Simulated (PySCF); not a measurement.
Gas-phase reaction: Si(CH3)4 → CH3SiH + C3H8

Energies from PySCF (xtb for GFN2), thermal terms from the rigid-rotor harmonic-oscillator model, ideal gas at 1 bar. † marks an energy on the PBE0/def2-TZVP geometry and frequencies; other levels use their own. MP2 freezes the core. All species are closed-shell singlets. B3LYP is the form with VWN-RPA correlation. CH3SiH: computed as isolated molecules; such fragments, hydroxides, amides, oligomers or adducts are transient or little studied in the gas. MP2 isn't extrapolated to the basis-set limit; its ΔH°(298 K) is 300.9 kJ in def2-SVP and 334.1 kJ in def2-TZVPP. The harmonic model lacks anharmonicity and excited electronic states, which grow with temperature; levels with a mode under 35 cm⁻¹ are left out. Internal rotation in Si(CH3)4, CH3SiH, C3H8 is treated as a harmonic vibration of one conformer, which makes the entropy rough.

```csv
level,"ΔE electronic, kJ","ΔH°(298 K), kJ","ΔS°(298 K), J/K","ΔG°(1000 K), kJ"
B3LYP/def2-TZVP†,295,290,173,128
BLYP/def2-TZVP†,279,275,173,112
GFN2-xTB,144,136,154,-7
MP2/def2-TZVPP†,339,334,173,172
PBE/def2-TZVP†,309,304,173,142
ωB97M-V/def2-TZVP†,322,317,173,155
ωB97X-V/def2-TZVP†,329,324,173,162
```
ΔH° is lowest at GFN2-xTB and highest at MP2/def2-TZVPP†. No reference value is set beside these.
